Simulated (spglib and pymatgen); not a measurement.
A powder of Ba(TlHg)2 is tetragonal.

Simulated powder pattern, Co Kα, λ = 1.79026 Å (kinematic, ideal powder, no thermal factors, no anomalous dispersion; the 18 strongest lines at most, above 1 %, up to 2θ = 90°):

```
2θ (°)  I/Imax (%)
------  ----------
20.79           11
33.20           33
34.54          100
35.83          6.7
37.66          9.2
40.04           32
40.20           39
42.31          7.9
43.98           31
47.12           21
51.51          9.5
58.04           23
67.29          8.8
69.21           15
69.43           14
73.16           16
75.69          7.0
83.53          8.3
```

Assign Miller indices and find the cell.

Centring P, a = b = 11.093 Å, c = 5.210 Å, α = β = γ = 90.00°. Lines: 20.79° (210), 33.20° (221), 34.54° (301), 35.83° (311), 37.66° (400), 40.04° (330), 40.20° (002), 42.31° (420), 43.98° (411), 47.12° (421), 51.51° (520), 58.04° (332), 67.29° (522), 69.21° (631), 69.43° (303), 73.16° (711)+(551), 75.69° (413), 83.53° (552)+(712). The structure behind the pattern has space group P4₂/mnm (No. 136); the lines alone need not fix it.

Coordinates from mp-3392 of the Materials Project (computed, not measured). (spglib and pymatgen; tolerance 0.01 Å.)
